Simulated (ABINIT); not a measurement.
# MgTlF3 (Amm2): G0W0 with ABINIT, start to end, part 3 of 3

Aim: the G0W0 gap of MgTlF3 (Amm2) on LDA, step by step.

ABINIT 10.8.3; LDA and many-body steps on it, plane waves. Known limits of the many-body steps: not at the basis limit; no spin-orbit coupling; coarse k mesh.

So far. Step 3 (Bands along the symmetry lines): The gap is 4.043 eV, as in the run before at this level. Step 4 (Empty states on the mesh, 2×2×2 mesh, 76 bands): On this mesh the gap is 4.043 eV.

## Step 5: Screening, 2×2×2 mesh, 70 bands, screening to 106.1 eV

The RPA dielectric matrix is built and inverted for each q.

This step: RPA screening on LDA, plane waves, norm-conserving pseudopotentials.

run.abi

```
acell 3*1.0 Angstrom
rprim 
  4.077044878800 0.000000000000 0.000000000000
  0.000000000000 2.883305162700 2.881543206600
  0.000000000000 -2.883305162700 2.881543206600
ntypat 3
znucl 12 81 9
natom 5
typat 1 2 3 3 3
xred 
  0.000000000000 0.499222060000 0.499222060000
  0.500000000000 0.997749980000 0.997749980000
  0.500000000000 0.497407680000 0.497407680000
  0.000000000000 0.998264970000 0.497364630000
  0.000000000000 0.497364630000 0.998264970000
pp_dirpath "pseudos"
pseudos "Mg.upf, Tl.upf, F.upf"
ecut 38
ngkpt 2 2 2
nshiftk 1
shiftk 0 0 0
kptopt 1
chksymbreak 0
istwfk *1
occopt 1
irdwfk 1
optdriver 3
nband 70
ecuteps 3.9
inclvkb 2
awtr 1
symchi 1
indata_prefix "in"
outdata_prefix "out"
tmpdata_prefix "tmp"
```

The run is started by

```bash
OMP_NUM_THREADS=1 mpirun -n 4 abinit run.abi > log
```

Numbers of over 12 decimals in the logs are rounded to 6 here.

Log:

```text
.Version 10.8.3 of ABINIT. v10.8.2 released Aug 2026.

 Symmetries : space group Am m 2 (# 38); Bravais oC (1-face-center ortho.)
[... echo of the input left out ...]
== DATASET  1 ==================================================================
-   mpi_nproc: 4, omp_nthreads: 1 (-1 if OMP is not activated)

--- !DatasetInfo
iteration_state: {dtset: 1, }
dimensions: {natom: 5, nkpt: 6, mband: 70, nsppol: 1, nspinor: 1, nspden: 1, mpw: 5137, }
cutoff_energies: {ecut:  38.0, pawecutdg:  -1.0, }
electrons: {nelect:   5.20000000E+01, charge:   0.00000000E+00, occopt:   1.00000000E+00, tsmear:   1.00000000E-02, }

 SCREENING: Calculation of the susceptibility and dielectric matrices

 Based on a program developped by R.W. Godby, V. Olevano, G. Onida, and L. Reining.
 Incorporated in ABINIT by V. Olevano, G.-M. Rignanese, and M. Torrent.
.Using double precision arithmetic ; gwpc =  8

[... cell and pseudopotentials left out ...]
--------------------------------------------------------------------------------

 ==== K-mesh for the wavefunctions ====
 Number of points in the irreducible wedge :     6
[... list of points left out ...]
 Together with  4 symmetry operations and time-reversal symmetry
 yields     8 points in the full Brillouin Zone.

 ==== Q-mesh for the screening function ====
 Number of points in the irreducible wedge :     6
[... list of points left out ...]
 Together with  4 symmetry operations and time-reversal symmetry
 yields     8 points in the full Brillouin Zone.

 setmesh: FFT mesh size selected  =    27x   27x   27
          total number of points  =        19683

 vcoul_init : cutoff-mode = AUXILIARY_FUNCTION
 q-points for optical limit:   1
     1)      0.000010    0.000020    0.000030

- screening: taking advantage of time-reversal symmetry
- Maximum band index for partially occupied states nbvw = 26
- Remaining bands to be divided among processors   nbcw = 44
- Number of bands treated by each node ~11

 Number of electrons calculated from density =   52.0000; Expected =   52.0000
 average of density, n =  0.113741
 r_s =    1.2804
 omega_plasma =   32.5322 [eV]

 calculating chi0 at frequencies [eV] :
  1    0.000000E+00    0.000000E+00
  2    0.000000E+00    3.253219E+01

--------------------------------------------------------------------------------
  q-point number  1        q = ( 0.000000, 0.000000, 0.000000) [r.l.u.]
--------------------------------------------------------------------------------
[... chi0 elements left out ...]
 For q-point:  0.000010 0.000020 0.000030
  dielectric constant =   3.7548
  dielectric constant without local fields =   4.3766

  Average fulfillment of the sum rule on Im[epsilon] for q-point    1 :     32.59  [%]
[... wings left out ...]
  q-point number  2        q = ( 0.500000, 0.000000, 0.000000) [r.l.u.]
--------------------------------------------------------------------------------
[... chi0 elements left out ...]
  Average fulfillment of the sum rule on Im[epsilon] for q-point    2 :     41.62  [%]

 [... 4 further q-points ...]
```

Elapsed: 20 s, on 4 MPI ranks of Arm Neoverse N1, shared host; peak memory 0.73 GiB.

Numbers from this step:

* ε∞ with local fields, on this mesh, along the program's q direction: 3.755
* the same without local fields: 4.377
* plasma frequency: 32.53 eV
* plane waves in the screening matrix: 171

Local fields lower ε∞ by 14 %. On a Γ-centred mesh this coarse the value itself is usually too large, while a short band sum pulls it down.

## Step 6: Self-energy, 2×2×2 mesh, 70 bands, screening to 106.1 eV

The self-energy is evaluated for the states that the input lists, and the levels follow from it, in one-shot runs by the linearised quasiparticle equation.

This step: G0W0 on LDA, plane waves, norm-conserving pseudopotentials.

run.abi: that of step 5 with these lines changed.

```diff
@@ -26,8 +26,19 @@
 irdwfk 1
-optdriver 3
+optdriver 4
 nband 70
+gwcalctyp 0
+ecutsigx 38
+symsigma 1
+nkptgw 3
+kptgw 
+  0.5000000000 0.5000000000 0.0000000000
+  0.0000000000 0.5000000000 0.0000000000
+  0.0000000000 0.0000000000 0.0000000000
+bdgw 
+  25 28
+  24 29
+  24 30
 ecuteps 3.9
-inclvkb 2
-awtr 1
-symchi 1
+irdscr 1
+ppmodel 1
 indata_prefix "in"
```

Log:

```text
.Version 10.8.3 of ABINIT. v10.8.2 released Aug 2026.

 Symmetries : space group Am m 2 (# 38); Bravais oC (1-face-center ortho.)
[... echo of the input left out ...]
== DATASET  1 ==================================================================
-   mpi_nproc: 4, omp_nthreads: 1 (-1 if OMP is not activated)

--- !DatasetInfo
iteration_state: {dtset: 1, }
dimensions: {natom: 5, nkpt: 6, mband: 70, nsppol: 1, nspinor: 1, nspden: 1, mpw: 5137, }
cutoff_energies: {ecut:  38.0, pawecutdg:  -1.0, }
electrons: {nelect:   5.20000000E+01, charge:   0.00000000E+00, occopt:   1.00000000E+00, tsmear:   1.00000000E-02, }

 SIGMA: Calculation of the GW corrections

 Based on a program developped by R.W. Godby, V. Olevano, G. Onida, and L. Reining.
 Incorporated in ABINIT by V. Olevano, G.-M. Rignanese, and M. Torrent.
.Using double precision arithmetic ; gwpc =  8

[... cell and pseudopotentials left out ...]
--------------------------------------------------------------------------------

 ==== K-mesh for the wavefunctions ====
 Number of points in the irreducible wedge :     6
[... list of points left out ...]
 Together with  4 symmetry operations and time-reversal symmetry
 yields     8 points in the full Brillouin Zone.

 ==== Q-mesh for screening function ====
 Number of points in the irreducible wedge :     6
[... list of points left out ...]
 Together with  4 symmetry operations and time-reversal symmetry
 yields     8 points in the full Brillouin Zone.

 vcoul_init : cutoff-mode = AUXILIARY_FUNCTION
 q-points for optical limit:   1
     1)      0.000010    0.000020    0.000030
 setmesh: FFT mesh size selected  =    45x   45x   45
          total number of points  =        91125

 Number of electrons calculated from density =   52.0000; Expected =   52.0000
 average of density, n =  0.113741
 r_s =    1.2804
 omega_plasma =   32.5322 [eV]

 === KS Band Gaps ===
  >>>> For spin  1
   Minimum direct gap =   4.0551 [eV], located at k-point      :   0.0000  0.5000  0.0000
   Fundamental gap    =   4.0428 [eV], Top of valence bands at :   0.5000  0.5000  0.0000
                                       Bottom of conduction at :   0.0000  0.5000  0.0000
 SIGMA fundamental parameters:
 PLASMON POLE MODEL  1
 number of plane-waves for SigmaX                 5137
 number of plane-waves for SigmaC and W            171
 number of plane-waves for wavefunctions          5137
 number of bands                                    70
 number of independent spin polarizations            1
 number of spinorial components                      1
 number of k-points in IBZ                           6
 number of q-points in IBZ                           6
 number of symmetry operations                       4
 number of k-points in BZ                            8
 number of q-points in BZ                            8
 number of frequencies for dSigma/dE                 9
 frequency step for dSigma/dE [eV]                0.25
 number of omega for Sigma on real axis              0
 max omega for Sigma on real axis  [eV]           0.00
 zcut for avoiding poles [eV]                     0.10

 EPSILON^-1 parameters (SCR file):
 dimension of the eps^-1 matrix on file            171
 dimension of the eps^-1 matrix used               171
 number of plane-waves for wavefunctions          5137
 number of bands                                    70
 number of q-points in IBZ                           6
 number of frequencies                               2
 number of real frequencies                          1
 number of imag frequencies                          1

 matrix elements of self-energy operator (all in [eV])

 Perturbative Calculation

--- !SelfEnergy_ee
iteration_state: {dtset: 1, }
kpoint     : [   0.500,    0.500,    0.000, ]
spin       : 1
KS_gap     :    5.534
QP_gap     :    8.000
Delta_QP_KS:    2.466
data: !SigmaeeData |
     Band     E0 <VxcDFT>   SigX SigC(E0)      Z dSigC/dE  Sig(E)    E-E0       E
       25   1.813 -22.613 -30.133   6.018   0.788  -0.269 -23.797  -1.184   0.629
       26   3.621 -18.196 -21.589   2.627   0.830  -0.205 -18.831  -0.636   2.986
       27   9.155 -13.511  -8.961  -2.401   0.852  -0.174 -11.680   1.831  10.986
       28   9.156 -13.511  -8.961  -2.401   0.852  -0.174 -11.680   1.831  10.987

--- !SelfEnergy_ee
iteration_state: {dtset: 1, }
kpoint     : [   0.000,    0.500,    0.000, ]
spin       : 1
KS_gap     :    4.055
QP_gap     :    6.396
Delta_QP_KS:    2.341
data: !SigmaeeData |
     Band     E0 <VxcDFT>   SigX SigC(E0)      Z dSigC/dE  Sig(E)    E-E0       E
       24   1.404 -22.266 -29.748   5.922   0.790  -0.266 -23.499  -1.233   0.172
       25   1.404 -22.266 -29.748   5.922   0.790  -0.266 -23.499  -1.233   0.172
       26   3.609 -19.303 -23.284   3.160   0.823  -0.215 -19.979  -0.676   2.934
       27   7.664 -11.767  -7.149  -2.683   0.860  -0.162 -10.102   1.665   9.329
       28  11.686 -12.651  -7.245  -2.821   0.855  -0.170 -10.441   2.210  13.896
       29  11.688 -12.651  -7.245  -2.826   0.855  -0.169 -10.444   2.207  13.894

--- !SelfEnergy_ee
iteration_state: {dtset: 1, }
kpoint     : [   0.000,    0.000,    0.000, ]
spin       : 1
KS_gap     :   10.539
QP_gap     :   14.042
Delta_QP_KS:    3.503
data: !SigmaeeData |
     Band     E0 <VxcDFT>   SigX SigC(E0)      Z dSigC/dE  Sig(E)    E-E0       E
       24   1.285 -22.074 -29.467   5.851   0.791  -0.265 -23.293  -1.219   0.066
       25   1.286 -22.076 -29.469   5.859   0.791  -0.265 -23.288  -1.213   0.074
       26   1.287 -22.076 -29.469   5.859   0.791  -0.265 -23.289  -1.212   0.075
       27  11.826 -13.086  -6.899  -3.534   0.863  -0.158 -10.796   2.291  14.117
       28  12.288 -14.139  -8.630  -2.748   0.848  -0.180 -11.798   2.341  14.629
       29  12.290 -14.135  -8.625  -2.756   0.848  -0.179 -11.800   2.335  14.625
       30  12.291 -14.142  -8.632  -2.749   0.848  -0.179 -11.800   2.342  14.633

== END DATASET(S) ==============================================================
================================================================================

 -outvars: echo values of variables after computation  --------
           etotal      0.0000000000E+00
            nband          70
             nkpt           6
          spgroup          38
 [... the other variables as echoed above ...]

 Calculation completed.
```

Run time: 13 s. Hardware: 4 MPI ranks; peak memory 0.71 GiB; 51 s of CPU time.

Numbers from this step:

```
G0W0 gap on the points computed              : 6.343 eV
starting gap on the mesh                     : 4.043 eV
k of the valence top                         : 0.5, 0.5, 0
k of the conduction bottom                   : 0, 0.5, 0
Z at the valence top                         : 0.83
Z at the conduction bottom                   : 0.86
least direct G0W0 gap on the computed points : 6.395 eV
```

The gap on the mesh goes from 4.04 eV to 6.34 eV, a correction of +2.30 eV.

Limits: finite bands, cutoff and mesh; no spin-orbit coupling; coarse k mesh. v1 is the top filled band, c1 the lowest empty one. The levels before and after the correction (eV, zero at the valence-band top of each column):

```
           conduction bottom  valence top
Kohn-Sham               4.04         0.00
     G0W0               6.34         0.00
```

```
                       level  energy (eV)
Kohn-Sham     (0.5 0.5 0) v2       -1.808
Kohn-Sham     (0.5 0.5 0) v1        0.000
Kohn-Sham  (0.5 0.5 0) c1-c2        5.534
Kohn-Sham    (0 0.5 0) v3-v2       -2.217
Kohn-Sham       (0 0.5 0) v1       -0.012
Kohn-Sham       (0 0.5 0) c1        4.043
Kohn-Sham    (0 0.5 0) c2-c3        8.064
     G0W0     (0.5 0.5 0) v2       -2.357
     G0W0     (0.5 0.5 0) v1        0.000
     G0W0  (0.5 0.5 0) c1-c2        8.000
     G0W0    (0 0.5 0) v3-v2       -2.814
     G0W0       (0 0.5 0) v1       -0.052
     G0W0       (0 0.5 0) c1        6.343
     G0W0    (0 0.5 0) c2-c3       10.910
```

## Step 7: Where the time went

Times are wall times on 4 MPI ranks of Arm Neoverse N1, shared host, good to a factor of about two.

```
                          step     time  share  memory (GiB)
                  ground state  2.9 min   48 %          0.44
bands along the symmetry lines    2 min   33 %           0.5
      empty states on the mesh     35 s   10 %           0.3
                     screening     20 s    6 %          0.73
                   self-energy     13 s    4 %          0.71
```

## Step 8: Outcome

| Quantity | Value |
| --- | --- |
| LDA gap | 4.04 eV, indirect (only 12 meV under the direct gap) |
| G0W0 gap on the mesh | 6.34 eV |
| GW settings | 2×2×2 mesh, 70 bands, screening to 106.1 eV, Godby-Needs plasmon pole |
| known limits | not at the basis limit; no spin-orbit coupling; coarse k mesh |

**Reading.** G0W0 moves the gap on the mesh from 4.04 eV to 6.34 eV (+2.30 eV), with Z of 0.83 and 0.86 at the edges. Local fields lower the RPA ε∞ on this mesh from 4.38 to 3.75; a Γ-centred mesh this coarse tends to raise both, most where the direct gap is narrow, while a short band sum lowers them. Only 3 of the mesh's irreducible points were corrected, so a valley elsewhere could overtake. Bands and cutoff are finite, so the gap is not at the basis limit. The miss can reach some tenths of an eV and take either sign; the mesh is an error of its own. In the G0W0 run levels were corrected at 3 k points alone, so a gap called «on the mesh» is the least over those, and an edge elsewhere would be missed. The 2×2×2 mesh is coarse for this cell, which bears on the long-range parts of exchange and screening. Where an edge is built on 6p states of lead, bismuth or thallium, scalar-relativistic gaps usually stand too wide, by a few tenths to over one eV. The many-body steps are scalar-relativistic: spin-orbit coupling is not in them.

[Paths, hosts, dates, memory and timing lines, banners, echoed tables and standing remarks are left out of the program output.]

[Logs are printed without paths, hosts, clocks, repeated set-up lines and the standing remarks that a program may print on its own settings, such as how far it seeks lower states.]

[Runs of the session that timed out or met a known fault of the program may be left out.]

[Hosts, paths, dates, database ids (printed as entryN), source tags and the programs' standing remarks are cut or masked in the printed files.]

[G0W0 gaps are taken among the corrected bands and points alone; a level outside them can change the order at an edge.]

[Where the unnamed code stands beside ABINIT at settings called matched, ABINIT's density can come from a denser mesh and the files from another edition; pairs whose starting gaps differed by over 0.03 eV were left out, so agreement reads better than it is.]
